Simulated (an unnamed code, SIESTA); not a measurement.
# One structure in several programs: TiMo (P1, 2 atoms in the cell)

Relaxation of cell and atoms.

```yaml
crystal:
  lattice:
    - [1.59357, -2.36043, 0.00000]
    - [1.59357, 2.36043, 0.00000]
    - [0.00000, 0.00000, 4.25072]
  atoms:
    - { symbol: Ti, position: [0.50022, 0.49858, 0.49666] }
    - { symbol: Mo, position: [0.99978, 0.00142, 0.00334] }
```

Shared settings, as the unnamed code writes them: kpoints.mp_grid.grid = 10 10 6; scf.occupations.method = gaussian; scf.occupations.width = 0.136 eV. Potentials and cutoffs stand in the table.

```json
[
 {"code": "SIESTA", "model": "GGA PBEsol, numerical atomic orbitals DZP, PseudoDojo PBEsol standard norm-conserving potentials (rewritten from UPF to PSML)", "final volume (Å³/atom)": "15.20", "cutoff": "grid 300 Ry"},
 {"code": "unnamed code", "model": "PBEsol, PAW files made with PBE", "final volume (Å³/atom)": "15.40", "cutoff": "default"}
]
```

On the unnamed code's run: spin polarisation is off.

The spread over the programs that give each value: final volume within 0.20 Å³/atom.

SIESTA uses small atom-centred bases, whose incompleteness enters pressures, forces and empty levels differently from a plane-wave cutoff. The programs treat the finite-basis stress differently while the cell relaxes: the unnamed code adds an estimate of it.

The starting cell comes from a database of computed structures (which also holds hypothetical and non-ambient phases and stackings), without a prior relaxation at this level. Its atoms were displaced at random from the sites of space group no. 65.

Keys are those of the unnamed code.
